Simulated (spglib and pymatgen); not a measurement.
Space group P6₃/mmc (No. 194); a = b = 4.944 Å, c = 16.053 Å, α = β = 90.00°, γ = 120.00°

| atom | site | symmetry | x | y | z |
|---|---|---|---|---|---|
| Ho | 2d | -6m2 | 0.6667 | 0.3333 | 0.2500 |
| Mg | 4f | 3m. | 0.6667 | 0.3333 | 0.0323 |
| Cu | 2c | -6m2 | 0.3333 | 0.6667 | 0.2500 |
| Cu | 12k | .m. | 0.1678 | 0.3357 | 0.1234 |
| Cu | 2b | -6m2 | 0.0000 | 0.0000 | 0.2500 |
| Cu | 2a | -3m. | 0.0000 | 0.0000 | 0.0000 |

All Cu atoms are moved by 0.15 Å along [111], the rest is kept.

Q: Give the symmetry of the changed crystal and its independent sites.

A: Monoclinic, point group m (order 2, from 24), Pearson symbol mS48. Geometry alone; nothing is said of energy. Sites in one of the equivalent settings:

Space group Cc (No. 9); a = 4.944 Å, b = 8.563 Å, c = 16.053 Å, α = 90.00°, β = 90.00°, γ = 90.00°

```json
[
 {"atom": "Ho", "site": "4a", "symmetry": "1", "x": "0.0000", "y": "0.3333", "z": "0.2500"},
 {"atom": "Mg", "site": "4a", "symmetry": "1", "x": "0.0000", "y": "0.3333", "z": "0.4677"},
 {"atom": "Mg", "site": "4a", "symmetry": "1", "x": "0.0000", "y": "0.3333", "z": "0.0323"},
 {"atom": "Cu", "site": "4a", "symmetry": "1", "x": "0.0089", "y": "0.6667", "z": "0.2589"},
 {"atom": "Cu", "site": "4a", "symmetry": "1", "x": "0.2572", "y": "0.5839", "z": "0.3855"},
 {"atom": "Cu", "site": "4a", "symmetry": "1", "x": "0.2607", "y": "0.0839", "z": "0.1324"},
 {"atom": "Cu", "site": "4a", "symmetry": "1", "x": "0.0089", "y": "0.1678", "z": "0.8855"},
 {"atom": "Cu", "site": "4a", "symmetry": "1", "x": "0.0089", "y": "0.1678", "z": "0.6324"},
 {"atom": "Cu", "site": "4a", "symmetry": "1", "x": "0.2607", "y": "0.0839", "z": "0.3855"},
 {"atom": "Cu", "site": "4a", "symmetry": "1", "x": "0.2572", "y": "0.5839", "z": "0.1324"},
 {"atom": "Cu", "site": "4a", "symmetry": "1", "x": "0.0089", "y": "0.0000", "z": "0.2589"},
 {"atom": "Cu", "site": "4a", "symmetry": "1", "x": "0.0089", "y": "0.0000", "z": "0.0089"}
]
```

The structure is the DFT-relaxed one (GGA, GGA+U or r2SCAN) of Materials Project entry mp-13226. (spglib and pymatgen; tolerance 0.01 Å.)
